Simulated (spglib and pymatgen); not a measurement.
```
CELL_PARAMETERS angstrom
      4.88405     0.00000     0.00000
     -2.44202     4.22971     0.00000
      0.00000     0.00000     7.78324
ATOMIC_POSITIONS crystal
  Ce 0.00000 0.00000 0.00158
  Ce 0.00000 0.00000 0.50158
  Ag 0.66667 0.33333 0.30654
  Ag 0.33333 0.66667 0.80654
  Pb 0.33333 0.66667 0.21881
  Pb 0.66667 0.33333 0.71881
```

Q: Find the space group, the conventional cell and the occupied Wyckoff positions.

A: Hexagonal, point group 6mm, Pearson symbol hP6; the primitive cell holds 6 atoms. Sites, in one of the equivalent choices of origin:

Space group P6₃mc (No. 186); a = 4.8840 Å, b = 4.8840 Å, c = 7.7832 Å, α = 90.00°, β = 90.00°, γ = 120.00°

| atom | site | symmetry | x | y | z |
|---|---|---|---|---|---|
| Ce | 2a | 3m. | 0.0000 | 0.0000 | 0.0016 |
| Ag | 2b | 3m. | 0.6667 | 0.3333 | 0.3065 |
| Pb | 2b | 3m. | 0.3333 | 0.6667 | 0.2188 |

The structure is the DFT-relaxed one (GGA, GGA+U or r2SCAN) of Materials Project entry mp-13407. (spglib and pymatgen; tolerance 0.01 Å.)
